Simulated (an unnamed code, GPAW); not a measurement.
# Ta2NO2 MXene monolayer in an electric field

How does Ta2NO2 MXene monolayer screen a perpendicular field?

Method: unnamed-code plane waves; layer without images along its normal, relaxation of atoms and in-plane cell, in the first sound run; inputs show where later runs differ, in GPAW 26.7.0 and the unnamed code.

Most raw output is cut from this account.

## (1) The starting structure

The cell holds 5 atoms: 2 O, 2 Ta and 1 N. Its edges and angles: a = 3.155 Å, b = 3.155 Å, c = 18.922 Å, α = 90.0°, β = 90.0°, γ = 120.0°. Vacuum lies along c.

## (2) Relaxation

The atoms are relaxed first, since the surface dipole, and with it the work function, follows the positions of the outer layers.

The input, input.yaml:

```yaml
crystal:
  lattice:
    - [3.15458, 0.0, 0.0]
    - [-1.57729, 2.7319464183, 0.0]
    - [0.0, 0.0, 18.9216887729]
  atoms:
    - { symbol: O, position: [0.3333333333, 0.6666666667, 0.3699458375] }
    - { symbol: Ta, position: [0.6666666667, 0.3333333333, 0.4342176464], spin: 1.0 }
    - { symbol: "N", position: [0.0, 0.0, 0.5] }
    - { symbol: Ta, position: [0.3333333333, 0.6666666667, 0.5657823536], spin: 1.0 }
    - { symbol: O, position: [0.6666666667, 0.3333333333, 0.6300541625] }
  periodic: [true, true, false]
magnetization:
  spin_polarized: true
kpoints:
  mp_grid: { grid: [12, 12, 1] }
hamiltonian:
  xc: pbe
scf:
  occupations: { method: fermi_dirac, width: 0.05 }
relax:
  f_tol: 0.01
  max_steps: 90
  cell: {}
```

On the command line:

```
> dft run input.yaml --threads 4 --pin off --max-ram 8192MiB --backend cpu --events-out ev --progress --plain --runs-dir out
```

The job ended after 24 s (4 threads of AMD EPYC 9R14 (Zen 4), shared host; peak memory 0.85 GiB).

Step by step:

```csv
step,energy less that of the first step (eV),largest force component (eV/Å),volume (Å³)
1,0.0000,2.2226,289.94
2,-0.4395,0.0492,287.16
3,-0.4405,0.0434,286.34
4,-0.4404,0.0032,286.57
5*,-0.4380,0.0031,286.57
6,-0.4381,0.0014,286.46
7*,-0.4380,0.0014,286.46
```

Relaxation steps marked * repeat the geometry before them on a plane-wave basis chosen anew for their cell, so energy and pressure can jump there.

The run keeps the 12 symmetry operations that it works with, so distortions that break them were not tested.

```csv
cell as run,before,after,change
a (Å),3.155,3.136,-0.6 %
b (Å),3.155,3.136,-0.6 %
```

The atoms that moved most (Å, along periodic axes as changes of fractional coordinates times the final cell, across vacuum about the mean position):

```csv
atom,dx,dy,dz,length
O1,0.000,0.000,0.188,0.188
O5,0.000,0.000,-0.188,0.188
Ta4,0.000,0.000,-0.053,0.053
Ta2,0.000,0.000,0.053,0.053
```

Final coordinates:

```xyz
5
Lattice="3.1356 0.0000 0.0000 -1.5678 2.7155 0.0000 0.0000 0.0000 33.6434" Properties=species:S:1:pos:R:3
O     0.0000    1.8103    7.1875
Ta    1.5678    0.9052    8.2693
N     0.0000    0.0000    9.4608
Ta    0.0000    1.8103   10.6524
O     1.5678    0.9052   11.7342
```

This step gave:

- free energy: -21387.4701 eV
- smearing term TS: 0.01599 eV
- symmetry operations: 12

The relaxation lowered the energy of the cell by 0.438 eV.

## (3) Plane waves, PBE

The work function is the vacuum plateau of the electrostatic potential less the Fermi level; a dipole layer lets the two faces have plateaus of their own.

This step: GPAW, PAW setups; slab in vacuum (GPAW 26.7.0).

The cell differs from the one that the last finished run ended in (c 33.643 → 18.547 Å).

The input, run.py:

```python
import json
import numpy as np
from ase import Atoms
from gpaw import GPAW, PW

slab = Atoms(
    ['O', 'Ta', 'N', 'Ta', 'O'],
    positions=[
        [0.00000, 1.81032, 7.00000],
        [1.56778, 0.90516, 8.08179],
        [0.00000, 0.00000, 9.27331],
        [0.00000, 1.81032, 10.46484],
        [1.56778, 0.90516, 11.54662]],
    cell=[[3.13557, -0.0, -0.0], [-1.56778, 2.71548, -0.0], [-0.0, -0.0, 18.5466]],
    pbc=[True, True, False],
    magmoms=[0.0, 1.0, 0.0, 1.0, 0.0])

slab.calc = GPAW(mode=PW(500), xc='PBE', kpts={'size': (12, 12, 1), 'gamma': True},
                 occupations={'name': 'fermi-dirac', 'width': 0.05}, nbands='140%',
                 convergence={'density': 1e-05}, maxiter=200,
                 poissonsolver={'dipolelayer': 'xy'},
                 symmetry={'tolerance': 1e-3}, txt='slab.txt')
result = {}
energy = slab.get_potential_energy()
fermi = slab.calc.get_fermi_level()
v = slab.calc.get_electrostatic_potential().mean((0, 1)) - fermi
n = slab.calc.get_pseudo_density().mean((0, 1))
L = slab.cell[2, 2]
z = np.arange(len(v)) * L / len(v)
low, high = slab.positions[:, 2].min(), slab.positions[:, 2].max()
below, above = np.interp([low - 4.8, high + 4.8], z, v)
slopes = [np.interp(x, z, np.gradient(v, z)) for x in (low - 4.8, high + 4.8)]
eps = np.array([[slab.calc.get_eigenvalues(k, s) for k in range(len(slab.calc.get_ibz_k_points()))]
                for s in range(slab.calc.get_number_of_spins())]) - fermi
top, bottom = eps[eps < 0].max(), eps[eps > 0].min()
dipole = slab.get_dipole_moment()[2]
print(f'energy {energy:.4f} eV, Fermi level {fermi:.4f} eV, dipole {dipole:.5f} e A')
print(f'potential 4.8 A off the faces, from the Fermi level: lower {below:.4f} eV, upper {above:.4f} eV')
print(f'slope of the potential there: lower {slopes[0]:.5f}, upper {slopes[1]:.5f} eV/A')
print(f'nearest levels on the mesh: {top:.4f} and {bottom:.4f} eV')
print('magnetic moment', round(slab.get_magnetic_moment(), 3))
result.update(energy=energy, fermi=fermi, dipole=dipole, below=below, above=above, slopes=slopes, edges=[top, bottom],
              z=z.tolist(), v=v.tolist(), n=n.tolist(), positions=slab.positions.tolist(),
              forces=slab.get_forces(apply_constraint=False).tolist(), moments=slab.get_magnetic_moments().tolist())
json.dump(result, open('result.json', 'w'))
```

On the command line:

```
> OMP_NUM_THREADS=1 OPENBLAS_NUM_THREADS=1 python run.py
```

Numbers from this step:

* dipole along the normal: 3.73e-4 e·Å
* levels nearest the Fermi level on the mesh: -0.008990, 0.02546 eV from the Fermi level
* upper work function: 5.238 eV
* lower work function: 5.246 eV
* sum of the site moments: 0 μB

The electrostatic potential energy of an electron (without an applied field's), less the Fermi level, planar mean by z:

```csv
z (Å),"electrostatic potential energy of an electron (without an applied field's), less the Fermi level, planar mean (eV)"
0.0,5.24
0.5,5.25
1.0,5.25
1.5,5.25
2.0,5.25
2.5,5.25
3.0,5.25
3.5,5.24
4.0,5.24
4.5,5.24
5.0,5.22
5.5,5.13
6.0,4.57
6.5,0.865
7.0,-12.1
7.5,-13.4
8.0,-24.9
8.5,-17.4
9.0,-11.8
9.5,-12.5
10.0,-16.1
10.5,-25.2
11.0,-14.3
11.5,-12.6
12.0,0.0411
12.5,4.43
13.0,5.10
13.5,5.21
14.0,5.23
14.5,5.23
15.0,5.24
15.5,5.24
16.0,5.24
16.5,5.24
17.0,5.24
17.5,5.24
18.0,5.24
```

The pseudo valence density, planar mean by z:

```csv
z (Å),"pseudo valence density, planar mean (e/Å³)"
0.00,1.6e-6
0.58,0
0.97,0
1.55,1.8e-6
1.93,1.8e-6
2.51,0
2.90,2.2e-6
3.48,1.0e-5
4.06,5.2e-5
4.44,1.9e-4
5.02,0.00143
5.41,0.00556
5.99,0.0487
6.38,0.212
6.95,0.897
7.53,0.778
7.92,1.27
8.50,0.846
8.89,0.699
9.47,0.766
9.85,0.681
10.43,1.38
10.82,0.971
11.40,0.897
11.98,0.423
12.36,0.102
12.94,0.0114
13.33,0.00276
13.91,3.6e-4
14.30,9.5e-5
14.88,1.4e-5
15.46,3.9e-6
15.84,2.7e-6
16.42,0
16.81,0
17.39,1.7e-6
17.77,1.7e-6
18.35,0
```

Force by atom:

```csv
atom,x (eV/Å),y (eV/Å),z (eV/Å),size
O1,0.000,0.000,-0.113,0.113
Ta2,0.000,0.000,-0.040,0.040
N3,0.000,0.000,0.000,0.000
Ta4,0.000,0.000,0.040,0.040
O5,0.000,0.000,0.113,0.113
```

The potential is flat to 2.2e-4 eV/Å where it is read, so the vacuum is wide enough. The geometry is the other program's minimum; here the largest force on a free atom is 0.11 eV/Å.

## (4) Field on

A uniform field along the normal polarises the slab; the atoms stay fixed, so this is the electronic response alone.

Edit run.py of step 3 so:

```diff
@@ -4,2 +4,3 @@
 from gpaw import GPAW, PW
+from gpaw.external import ConstantElectricField
 
@@ -21,2 +22,3 @@
                  poissonsolver={'dipolelayer': 'xy'},
+                 external=ConstantElectricField(-0.2, [0, 0, 1]),
                  symmetry={'tolerance': 1e-3}, txt='slab.txt')
```

This step gave:

```
dipole along the normal                                         : -0.05193 e·Å
levels nearest the Fermi level on the mesh                      : -0.008997, 0.02545 eV from the Fermi level
potential below the slab, the applied field's own ramp left out : 4.691 eV from the Fermi level
potential above the slab, the applied field's own ramp left out : 5.795 eV from the Fermi level
```

Table of electrostatic potential energy of an electron (without an applied field's), less the Fermi level, planar mean by z:

```csv
z (Å),"electrostatic potential energy of an electron (without an applied field's), less the Fermi level, planar mean (eV)"
0,5.24
1,4.69
2,4.69
3,4.69
4,4.69
5,4.67
6,4.03
7,-12.5
8,-25.2
9,-11.8
10,-16.0
11,-14.0
12,0.532
13,5.65
14,5.79
15,5.79
16,5.79
17,5.80
18,5.80
```

Force by atom:

```csv
atom,x (eV/Å),y (eV/Å),z (eV/Å),size
O1,0.000,0.000,-0.043,0.043
Ta2,0.000,0.000,-0.112,0.112
N3,0.000,0.000,0.004,0.004
Ta4,0.000,0.000,-0.032,0.032
O5,0.000,0.000,0.184,0.184
```

The dipole is now -0.0519 e Å, against 3.7e-4 in the run without a field.

## (5) In a field

Edit run.py of step 4 so:

```diff
@@ -22,3 +22,3 @@
                  poissonsolver={'dipolelayer': 'xy'},
-                 external=ConstantElectricField(-0.2, [0, 0, 1]),
+                 external=ConstantElectricField(-0.1, [0, 0, 1]),
                  symmetry={'tolerance': 1e-3}, txt='slab.txt')
```

Numbers from this step:

```
dipole along the normal                                         : -0.02596 e·Å
levels nearest the Fermi level on the mesh                      : -0.008985, 0.02545 eV from the Fermi level
potential below the slab, the applied field's own ramp left out : 4.966 eV from the Fermi level
potential above the slab, the applied field's own ramp left out : 5.518 eV from the Fermi level
```

The electrostatic potential energy of an electron (without an applied field's), less the Fermi level, planar mean by z:

```csv
z (Å),"electrostatic potential energy of an electron (without an applied field's), less the Fermi level, planar mean (eV)"
0,5.24
1,4.97
2,4.97
3,4.97
4,4.96
5,4.94
6,4.30
7,-12.3
8,-25.0
9,-11.8
10,-16.1
11,-14.2
12,0.288
13,5.38
14,5.51
15,5.52
16,5.52
17,5.52
18,5.52
```

Force by atom:

```csv
atom,x (eV/Å),y (eV/Å),z (eV/Å),size
O1,0.000,0.000,-0.077,0.077
Ta2,0.000,0.000,-0.076,0.076
N3,0.000,0.000,0.002,0.002
Ta4,0.000,0.000,0.004,0.004
O5,0.000,0.000,0.148,0.148
```

The dipole is now -0.0260 e Å, against 3.7e-4 in the run without a field.

## (6) In a field

Edit run.py of step 5 so:

```diff
@@ -22,3 +22,3 @@
                  poissonsolver={'dipolelayer': 'xy'},
-                 external=ConstantElectricField(-0.1, [0, 0, 1]),
+                 external=ConstantElectricField(-0.05, [0, 0, 1]),
                  symmetry={'tolerance': 1e-3}, txt='slab.txt')
```

The electrostatic potential energy of an electron (without an applied field's), less the Fermi level, planar mean by z:

z (Å), electrostatic potential energy of an electron (without an applied field's), less the Fermi level, planar mean (eV) and a bar from the least value:
```
      0.0        5.2 ##############################
      0.5        5.1 ##############################
      1.0        5.1 ##############################
      1.5        5.1 ##############################
      2.0        5.1 ##############################
      2.5        5.1 ##############################
      3.0        5.1 ##############################
      3.5        5.1 ##############################
      4.0        5.1 ##############################
      4.5        5.1 ##############################
      5.0        5.1 ##############################
      5.5        5.0 ##############################
      6.0        4.4 #############################
      6.5        0.7 #########################
      7.0      -12.2 #############
      7.5      -13.5 ###########
      8.0      -25.0 
      8.5      -17.4 ########
      9.0      -11.8 #############
      9.5      -12.5 ############
     10.0      -16.1 #########
     10.5      -25.1 
     11.0      -14.2 ###########
     11.5      -12.5 ############
     12.0        0.2 #########################
     12.5        4.6 #############################
     13.0        5.2 ##############################
     13.5        5.4 ##############################
     14.0        5.4 ##############################
     14.5        5.4 ##############################
     15.0        5.4 ##############################
     15.5        5.4 ##############################
     16.0        5.4 ##############################
     16.5        5.4 ##############################
     17.0        5.4 ##############################
     17.5        5.4 ##############################
     18.0        5.4 ##############################
```

## (7) In a field

Edit run.py of step 6 so:

```diff
@@ -22,3 +22,3 @@
                  poissonsolver={'dipolelayer': 'xy'},
-                 external=ConstantElectricField(-0.05, [0, 0, 1]),
+                 external=ConstantElectricField(0.05, [0, 0, 1]),
                  symmetry={'tolerance': 1e-3}, txt='slab.txt')
```

Table of electrostatic potential energy of an electron (without an applied field's), less the Fermi level, planar mean by z:

```csv
z (Å),"electrostatic potential energy of an electron (without an applied field's), less the Fermi level, planar mean (eV)"
0.0,5.24
0.5,5.38
1.0,5.38
1.5,5.38
2.0,5.38
2.5,5.38
3.0,5.38
3.5,5.38
4.0,5.38
4.5,5.37
5.0,5.36
5.5,5.26
6.0,4.70
6.5,0.984
7.0,-12.0
7.5,-13.3
8.0,-24.8
8.5,-17.3
9.0,-11.8
9.5,-12.5
10.0,-16.2
10.5,-25.3
11.0,-14.4
11.5,-12.7
12.0,-0.0769
12.5,4.30
13.0,4.97
13.5,5.08
14.0,5.10
14.5,5.10
15.0,5.10
15.5,5.10
16.0,5.10
16.5,5.10
17.0,5.10
17.5,5.10
18.0,5.10
```

## (8) Field on

Edit run.py of step 7 so:

```diff
@@ -22,3 +22,3 @@
                  poissonsolver={'dipolelayer': 'xy'},
-                 external=ConstantElectricField(0.05, [0, 0, 1]),
+                 external=ConstantElectricField(0.1, [0, 0, 1]),
                  symmetry={'tolerance': 1e-3}, txt='slab.txt')
```

The dipole is now 0.0260 e Å, against 3.7e-4 in the run without a field.

## (9) Field on

Edit run.py of step 8 so:

```diff
@@ -22,3 +22,3 @@
                  poissonsolver={'dipolelayer': 'xy'},
-                 external=ConstantElectricField(0.1, [0, 0, 1]),
+                 external=ConstantElectricField(0.2, [0, 0, 1]),
                  symmetry={'tolerance': 1e-3}, txt='slab.txt')
```

Electrostatic potential energy of an electron (without an applied field's), less the Fermi level, planar mean against z:

z (Å), electrostatic potential energy of an electron (without an applied field's), less the Fermi level, planar mean (eV) and a bar from the least value:
```
        0        5.2 #############################
        1        5.8 ##############################
        2        5.8 ##############################
        3        5.8 ##############################
        4        5.8 ##############################
        5        5.8 ##############################
        6        5.1 #############################
        7      -11.6 #############
        8      -24.7 
        9      -11.7 #############
       10      -16.3 ########
       11      -14.7 ##########
       12       -0.4 ########################
       13        4.6 #############################
       14        4.7 #############################
       15        4.7 #############################
       16        4.7 #############################
       17        4.7 #############################
       18        4.7 #############################
```

The dipole is now 0.0519 e Å, against 3.7e-4 in the run without a field.

## (10) Field on

Edit run.py of step 9 so:

```diff
@@ -22,3 +22,3 @@
                  poissonsolver={'dipolelayer': 'xy'},
-                 external=ConstantElectricField(0.2, [0, 0, 1]),
+                 external=ConstantElectricField(0.3, [0, 0, 1]),
                  symmetry={'tolerance': 1e-3}, txt='slab.txt')
```

Table of electrostatic potential energy of an electron (without an applied field's), less the Fermi level, planar mean by z:

```csv
z (Å),"electrostatic potential energy of an electron (without an applied field's), less the Fermi level, planar mean (eV)"
0.0,5.25
0.5,6.07
1.0,6.07
1.5,6.07
2.0,6.07
2.5,6.07
3.0,6.07
3.5,6.07
4.0,6.07
4.5,6.07
5.0,6.05
5.5,5.95
6.0,5.36
6.5,1.60
7.0,-11.4
7.5,-12.9
8.0,-24.5
8.5,-17.1
9.0,-11.7
9.5,-12.6
10.0,-16.3
10.5,-25.6
11.0,-14.8
11.5,-13.2
12.0,-0.685
12.5,3.64
13.0,4.29
13.5,4.39
14.0,4.41
14.5,4.41
15.0,4.42
15.5,4.42
16.0,4.42
16.5,4.42
17.0,4.42
17.5,4.42
18.0,4.42
```

The dipole is now 0.0779 e Å, against 3.7e-4 in the run without a field.

## (11) The series

The members are put on one axis.

This step: induced dipole against applied field (GPAW 26.7.0).

Dipole along the normal against field:

```csv
field (V/Å),dipole along the normal (e·Å)
-0.200,-0.0519
-0.100,-0.0260
-0.050,-0.0130
0.000,3.7e-4
0.050,0.0130
0.100,0.0260
0.200,0.0519
0.300,0.0779
```

## (12) Summary of results

```yaml
work_function_upper_and_lower_face: 5.238 and 5.246 eV
dipole_along_the_normal: 3.7e-4 e Å
induced_dipole_per_field: 0.260 e Å per V/Å
out_of_plane_polarisability_per_area_alpha_eps_0_a: 5.52 Å
```

**Reading.** The field induces 0.260 e Å per V/Å, a polarisable thickness α/(ε0 A) of 5.52 Å beside 4.55 Å between the outermost nuclei. A perfect conductor would give the distance between its two image planes; a dielectric of thickness t gives t(1 - 1/ε). The induced dipole is linear in the field over this range. The small printed dipole stands for a step of -7.9 meV from the lower to the upper face, and the probes find -8.0 meV; values this small are near the numerical noise of both. One magnetic start was tried; another order may lie lower. The layer's cell and atoms come from the relaxation; spin-orbit coupling and temperature are left out.

[Logs are printed without paths, hosts, clocks, repeated set-up lines and the standing remarks that a program may print on its own settings, such as how far it seeks lower states.]

[Hosts, paths, dates, database ids (printed as entryN), source tags and the programs' standing remarks are cut or masked in the printed files.]
